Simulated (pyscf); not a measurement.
HO–SiH₃ + GeH₄ → H₃Si–GeH₃ + H₂O, a four-centre exchange (singlet surface; O–Si, Ge–H broken, Ge–Si, H–O formed). Single points on ωB97X-D3(BJ)/def2-SVP structures (PySCF, gas phase). Energies in kcal/mol from the separated reactants.

Small-basis levels: PySCF, no dispersion term, spherical d functions. AM1 to PM7: differences of heats of formation from MOPAC, which are fitted to 298 K values and so differ in kind from electronic energies by zero-point and thermal terms. GFN2-xTB: tblite. Cost: rough CPU time at the saddle relative to B3LYP/6-31G*+LANL2DZ, from one job on a shared machine.

```
level                       barrier  reaction energy        cost
-----------------------  ----------  ---------------  ----------
HF/3-21G                 (withheld)            +22.6        0.09
MP2/6-31G*+LANL2DZ             62.3            +19.4         0.1
B3LYP/3-21G                    41.3            +21.4         1.0
B3LYP/LANL2DZ            (withheld)             +9.0         0.8
B3LYP/6-31G*+LANL2DZ           55.1            +19.0           1
M06-2X/6-31G*+LANL2DZ          53.0            +19.2           2
B3LYP/6-311+G**+LANL2DZ        56.5            +13.9           2
PBE/def2-SVP                   41.2            +13.8           3
GFN2-xTB                       64.3            +32.6           –
AM1                            19.5             -2.4           –
PM6                           226.2           +224.1           –
PM7                            41.3             +5.2           –
ωB97M-D3(BJ)/def2-TZVP   (withheld)            +17.8           –
```

Task: Complete the blanks.

Result: 
- HF/3-21G, barrier: 62.6
- B3LYP/LANL2DZ, barrier: 50.2
- ωB97M-D3(BJ)/def2-TZVP, barrier: 53.1

Against the last row the barrier runs from -33.7 (AM1) to +173.0 kcal/mol (PM6). ωB97M-D3(BJ)/def2-TZVP has limits of its own. One saddle was located; it need not be the lowest between these sides. In the def2 sets elements up to Kr have no core potential.
